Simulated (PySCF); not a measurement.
Zn(F)(NH2) (FH₂NZn), SMILES [NH2][Zn][F]. Atoms are numbered in the order given.

```xyz
5

Zn    -0.0281    -0.0150     0.0000
F     -1.7871     0.0172     0.0000
N      1.7870     0.1315     0.0000
H      2.2089    -0.3125    -0.8194
H      2.2089    -0.3125     0.8194
```

Geometry: PBE-D3(BJ)/def2-TZVP. The values are those of a single conformer.

Calculation: PBE-D3(BJ)/def2-TZVP in PySCF.

Frequencies are harmonic and unscaled.

```tsv
mode	ν (cm⁻¹)	IR (km/mol)	Raman (Å⁴/amu)	depolarisation	moving atoms (share of kinetic energy)
1	161	6.2	0.3	0.75	Zn 32 %, F 31 %, N 19 %, H 18 %
2	167	12.6	0.8	0.42	Zn 34 %, F 32 %, N 25 %, H 8 %
3	537	48.6	21.1	0.14	N 51 %, H 29 %, F 19 %
4	598	83.2	3.5	0.37	H 52 %, F 34 %, N 13 %
5	717	62.0	0.8	0.21	Zn 34 %, N 28 %, F 28 %, H 10 %
6	817	21.6	0.2	0.75	H 90 %, N 9 %
7	1517	11.6	2.2	0.45	H 92 %, N 8 %
8	3409	9.6	154.1	0.07	H 96 %
9	3497	10.1	71.5	0.75	H 92 %, N 8 %
```
